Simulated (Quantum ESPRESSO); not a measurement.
Output of a Quantum ESPRESSO run (abridged):

```
     Message from routine setup:
     using ibrav=0 with symmetry is DISCOURAGED, use correct ibrav instead
     G-vector sticks info
     --------------------
     sticks:   dense  smooth     PW     G-vecs:    dense   smooth      PW
     Sum        1651     823    253                44375    15593    2685

     bravais-lattice index     =            0
     lattice parameter (alat)  =       8.6455  a.u.
     unit-cell volume          =     456.9298 (a.u.)^3
     number of atoms/cell      =            2
     number of atomic types    =            2
     number of electrons       =        16.00
     number of Kohn-Sham states=           12
     kinetic-energy cutoff     =      40.0000  Ry
     charge density cutoff     =     320.0000  Ry
     scf convergence threshold =      1.0E-08
     mixing beta               =       0.3000
     number of iterations used =            8  plain     mixing
     Exchange-correlation= SLA  PW   PBX  PBC
                           (   1   4   3   4   0   0   0)

     crystal axes: (cart. coord. in units of alat)
               a(1) = (   0.000000   0.707107   0.707107 )
               a(2) = (   0.707107   0.000000   0.707107 )
               a(3) = (   0.707107   0.707107   0.000000 )

     reciprocal axes: (cart. coord. in units 2 pi/alat)
               b(1) = ( -0.707107  0.707107  0.707107 )
               b(2) = (  0.707107 -0.707107  0.707107 )
               b(3) = (  0.707107  0.707107 -0.707107 )

     ./na_pbe_v1.5.uspp.F.UPF
     Pseudo is Ultrasoft, Zval =  9.0
     Using radial grid of  819 points,  5 beta functions with:
     Q(r) pseudized with  8 coefficients,  rinner =    1.250   1.250   1.250
                                                       1.250   1.250

     ./I.pbe-n-kjpaw_psl.0.2.UPF
     Pseudo is Projector augmented-wave + core cor, Zval =  7.0
     Shape of augmentation charge: PSQ
     Using radial grid of 1247 points,  4 beta functions with:
     Q(r) pseudized with 0 coefficients

     atomic species   valence    mass     pseudopotential
     Na                9.00    22.98980     Na( 1.00)
     I                 7.00   126.90450     I ( 1.00)

     48 Sym. Ops., with inversion, found

   Cartesian axes

     site n.     atom                  positions (alat units)
         1        Na     tau(   1) = (   0.0000000   0.0000000   0.0000000  )
         2        I      tau(   2) = (   0.7071068   0.7071068   0.7071068  )

     number of k points=    35  Fermi-Dirac smearing, width (Ry)=  0.0037
                       cart. coord. in units 2pi/alat
        k(    1) = (   0.0000000   0.0000000   0.0000000), wk =   0.0027435
        k(    2) = (   0.0785674   0.0785674  -0.0785674), wk =   0.0219479
        k(    3) = (   0.1571348   0.1571348  -0.1571348), wk =   0.0219479
   [... 32 lines left out ...]

     Dense  grid:    44375 G-vectors     FFT dimensions: (  50,  50,  50)

     Smooth grid:    15593 G-vectors     FFT dimensions: (  36,  36,  36)

     Initial potential from superposition of free atoms

     starting charge      15.9936, renormalised to      16.0000

     Self-consistent Calculation

     iteration #  1     ecut=    40.00 Ry     beta= 0.30
     Davidson diagonalization with overlap
     ethr =  1.00E-02,  avg # of iterations =  5.7

     Threshold (ethr) on eigenvalues was too large:
     Diagonalizing with lowered threshold

     Davidson diagonalization with overlap
     ethr =  1.25E-04,  avg # of iterations =  3.7

     total energy              =    -474.44515824 Ry
     estimated scf accuracy    <       0.01943117 Ry

     iteration #  2     ecut=    40.00 Ry     beta= 0.30
     Davidson diagonalization with overlap
     ethr =  1.21E-04,  avg # of iterations =  1.0

     total energy              =    -474.44484272 Ry
     estimated scf accuracy    <       0.00525816 Ry

     iteration #  3     ecut=    40.00 Ry     beta= 0.30
     Davidson diagonalization with overlap
     ethr =  3.29E-05,  avg # of iterations =  2.4

     total energy              =    -474.44569503 Ry
     estimated scf accuracy    <       0.00046695 Ry

   [... 3 blocks of this kind left out ...]

     iteration #  7     ecut=    40.00 Ry     beta= 0.30
     Davidson diagonalization with overlap
     ethr =  2.56E-09,  avg # of iterations =  2.0

     total energy              =    -474.44577019 Ry
     estimated scf accuracy    <       0.00000002 Ry

     iteration #  8     ecut=    40.00 Ry     beta= 0.30
     Davidson diagonalization with overlap
     ethr =  9.74E-11,  avg # of iterations =  3.1

     End of self-consistent calculation

          k = 0.0000 0.0000 0.0000 (  1917 PWs)   bands (ev):

   -48.7963 -20.7119 -20.7119 -20.7119  -9.2904   1.7322   1.7322   1.7322
     5.3750   9.6192   9.6192   9.6193

          k = 0.0786 0.0786-0.0786 (  1958 PWs)   bands (ev):

   -48.7963 -20.7125 -20.7119 -20.7119  -9.2562   1.3551   1.6963   1.6963
     5.8009   9.3235   9.7527   9.7527

   [... 33 blocks of this kind left out ...]

     the Fermi energy is     3.6070 ev

!    total energy              =    -474.44577151 Ry
     estimated scf accuracy    <          2.9E-09 Ry
     smearing contrib. (-TS)   =      -0.00000000 Ry
     internal energy E=F+TS    =    -474.44577151 Ry

     The total energy is F=E-TS. E is the sum of the following terms:
     one-electron contribution =     -84.80022694 Ry
     hartree contribution      =      47.02628545 Ry
     xc contribution           =     -56.16485549 Ry
     ewald contribution        =     -59.97928533 Ry
     one-center paw contrib.   =    -320.52768920 Ry

     convergence has been achieved in   8 iterations

     Forces acting on atoms (cartesian axes, Ry/au):

     atom    1 type  1   force =     0.00000000    0.00000000    0.00000000
     atom    2 type  2   force =    -0.00000000   -0.00000000    0.00000000

     Total force =     0.000000     Total SCF correction =     0.000000

          total   stress  (Ry/bohr**3)                   (kbar)     P=        4.63
   0.00003150  -0.00000000  -0.00000000            4.63       -0.00       -0.00
  -0.00000000   0.00003150  -0.00000000           -0.00        4.63       -0.00
  -0.00000000  -0.00000000   0.00003150           -0.00       -0.00        4.63

   JOB DONE.
```

Task: What input produced this log?

Result: Other spellings and defaults could give the same log, and not every line can be read from it. The input that was run (DFT, PBE, plane waves, SSSP 1.1.2 efficiency (PBE) pseudopotentials):

```fortran
&CONTROL
  calculation = 'scf',
  prefix = 'run',
  outdir = './out',
  pseudo_dir = './',
  tprnfor = .true.,
  tstress = .true.,
/
&SYSTEM
  ibrav = 0,
  nat = 2,
  ntyp = 2,
  ecutwfc = 40,
  ecutrho = 320,
  occupations = 'smearing',
  smearing = 'fermi-dirac',
  degauss = 0.0036749,
/
&ELECTRONS
  conv_thr = 1.0d-8,
  mixing_beta = 0.3,
/
ATOMIC_SPECIES
Na    22.9898  na_pbe_v1.5.uspp.F.UPF
I    126.9045  I.pbe-n-kjpaw_psl.0.2.UPF
CELL_PARAMETERS {angstrom}
   0.00000000     3.23500000     3.23500000
   3.23500000     0.00000000     3.23500000
   3.23500000     3.23500000     0.00000000
ATOMIC_POSITIONS {crystal}
Na    0.00000000    0.00000000    0.00000000
I     0.50000000    0.50000000    0.50000000
K_POINTS {automatic}
9 9 9  0 0 0
```

The starting cell has typed, rounded lattice constants, without a prior relaxation at this level.
